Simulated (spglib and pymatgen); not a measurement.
Simulated powder pattern, Fe Kα, λ = 1.93735 Å (kinematic, ideal powder, no thermal factors, no anomalous dispersion; the 14 strongest lines at most, above 1 %, up to 2θ = 90°):

```tsv
2θ (°)	I/Imax (%)
24.87	100
25.12	26
25.14	36
25.73	92
39.69	64
40.25	59
40.81	53
41.40	53
43.91	33
44.34	25
44.96	22
45.00	23
63.33	28
65.00	28
```

Problem. Pick the candidate that matches the pattern.
A) LiMnAsO5, P-1 (No. 2), a = 5.2935 Å, b = 5.4486 Å, c = 7.0558 Å, α = 105.84°, β = 105.72°, γ = 103.04°
B) LiMn2TeO6, P1 (No. 1), a = 5.1397 Å, b = 5.1836 Å, c = 8.7133 Å, α = 90.00°, β = 87.81°, γ = 88.67°
C) LiMnPO4, Pnma (No. 62), a = 10.5942 Å, b = 6.1786 Å, c = 4.7920 Å, α = β = γ = 90.00°
D) Li4Mn3Cr3O12, F222 (No. 22), a = 5.6712 Å, b = 8.9216 Å, c = 16.9902 Å, α = β = γ = 90.00°

Solution. B, LiMn2TeO6, P1 (No. 1), a = 5.1397 Å, b = 5.1836 Å, c = 8.7133 Å, α = 90.00°, β = 87.81°, γ = 88.67°

Other candidates: LiMnAsO5, DFT-relaxed, Materials Project mp-1105934; LiMnPO4, DFT-relaxed, Materials Project mp-18997; Li4Mn3Cr3O12, DFT-relaxed, Materials Project mp-780881.

Structure: Materials Project mp-1210977, relaxed with DFT. (spglib and pymatgen; tolerance 0.01 Å.)
